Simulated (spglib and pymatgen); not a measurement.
## TbGaCo: one structure

An unreduced description of a crystal follows.

```cif
data_Co4Ga4Tb4
_chemical_formula_sum 'Co4 Ga4 Tb4'
_space_group_name_H-M_alt 'P 1'
_space_group_IT_number 1
_cell_length_a 4.13185
_cell_length_b 10.90503
_cell_length_c 6.69932
_cell_angle_alpha 127.903
_cell_angle_beta 90.000
_cell_angle_gamma 67.735
loop_
_space_group_symop_operation_xyz
  'x, y, z'
loop_
_atom_site_label
_atom_site_type_symbol
_atom_site_fract_x
_atom_site_fract_y
_atom_site_fract_z
_atom_site_occupancy
Co1 Co 0.39042 0.90424 0.85891 1
Co2 Co 0.65532 0.63934 0.09401 1
Co3 Co 0.39042 0.40424 0.30513 1
Co4 Co 0.65532 0.13934 0.54023 1
Ga1 Ga 0.33721 0.95745 0.29058 1
Ga2 Ga 0.70853 0.58613 0.41926 1
Ga3 Ga 0.33721 0.45745 0.97988 1
Ga4 Ga 0.70853 0.08613 0.10856 1
Tb1 Tb 0.08719 0.20747 0.90996 1
Tb2 Tb 0.95855 0.33611 0.53860 1
Tb3 Tb 0.08719 0.70747 0.86054 1
Tb4 Tb 0.95855 0.83611 0.48918 1
```

Q: Find the space group, the conventional cell and the occupied Wyckoff positions.

A: Orthorhombic, point group mmm, Pearson symbol oP12; the primitive cell holds 12 atoms. Sites, in one of the equivalent choices of origin:

Space group Pnma (No. 62); a = 6.699 Å, b = 4.132 Å, c = 7.548 Å, α = 90.00°, β = 90.00°, γ = 90.00°

```csv
atom,site,symmetry,x,y,z
Tb,4c,.m.,0.0247,0.2500,0.6857
Ga,4c,.m.,0.1553,0.2500,0.0643
Co,4c,.m.,0.2769,0.2500,0.3824
```

Structure: Materials Project mp-1103095, relaxed with DFT. Worked out with spglib and pymatgen to 0.01 Å.
